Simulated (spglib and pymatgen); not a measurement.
**Dy3Y: one structure**

An unreduced description of a crystal follows.

```
CELL_PARAMETERS angstrom
     -4.30425    -1.97109     3.00996
      4.92135     5.17600    10.42708
     -0.01570     2.45479    -8.87076
ATOMIC_POSITIONS crystal
  Dy 0.07647 0.22966 0.72867
  Dy 0.57790 0.73108 0.23010
  Dy 0.07790 0.06347 0.23010
  Dy 0.57933 0.56489 0.73153
  Dy 0.57647 0.06347 0.72867
  Dy 0.07933 0.73108 0.73153
  Y  0.57790 0.23061 0.23010
  Y  0.07790 0.56394 0.23010
```

What is the symmetry of this crystal? Give space group, standard cell and sites.

Hexagonal, point group 6/mmm, Pearson symbol hP8; the primitive cell holds 8 atoms. Sites, in one of the equivalent choices of origin:

Space group P6₃/mmc (No. 194); a = b = 7.297 Å, c = 5.610 Å, α = β = 90.00°, γ = 120.00°

```
atom  site  symmetry       x       y       z
----  ----  --------  ------  ------  ------
Y       2d      -6m2  0.6667  0.3333  0.2500
Dy      6h       mm2  0.1662  0.3324  0.2500
```

The structure is the DFT-relaxed one (GGA, GGA+U or r2SCAN) of Materials Project entry mp-1184145. Worked out with spglib and pymatgen to 0.01 Å.
